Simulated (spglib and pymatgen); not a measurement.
```
CELL_PARAMETERS angstrom
      8.28799     0.00000     0.00000
     -4.14400     7.17761     0.00000
      0.00000     0.00000     4.36842
ATOMIC_POSITIONS crystal
  La 0.00000 0.00000 0.50000
  La 0.50000 0.50000 0.50000
  La 0.00000 0.50000 0.50000
  La 0.50000 0.00000 0.50000
  Si 0.33309 0.16655 0.00000
  Si 0.66691 0.83345 0.00000
  Si 0.16655 0.33309 0.00000
  Si 0.83345 0.66691 0.00000
  Si 0.83345 0.16655 0.00000
  Si 0.16655 0.83345 0.00000
  Rh 0.66667 0.33333 0.00000
  Rh 0.33333 0.66667 0.00000
```

Question: Compute the reciprocal basis b1, b2, b3 (a_i·b_j = 2π δ_ij).

Answer: rows in 1/Å:
```
0.7581  0.4377  0.0000
0.0000  0.8754  0.0000
0.0000  0.0000  1.4383
```

Zone volume 0.9545 Å⁻³.

Question: Reduce the Γ-centred 3×3×5 Monkhorst–Pack mesh by symmetry and time reversal: how many points are left?

Answer: 9 of 45.

Question: Which high-symmetry points and path would a band plot use?

Answer: Several could match; the one computed here: the path of Hinuma et al. (seekpath, lattice type hP2): Γ–M, M–K, K–Γ, Γ–A, A–L, L–H, H–A, L–M, H–K.

| point | k1 | k2 | k3 |
|---|---|---|---|
| Γ | 0.0000 | 0.0000 | 0.0000 |
| M | 0.5000 | 0.0000 | 0.0000 |
| K | 0.3333 | 0.3333 | 0.0000 |
| A | 0.0000 | 0.0000 | 0.5000 |
| L | 0.5000 | 0.0000 | 0.5000 |
| H | 0.3333 | 0.3333 | 0.5000 |

Structure: Materials Project mp-1211323, relaxed with DFT. Analysis: spglib and pymatgen, 0.01 Å.
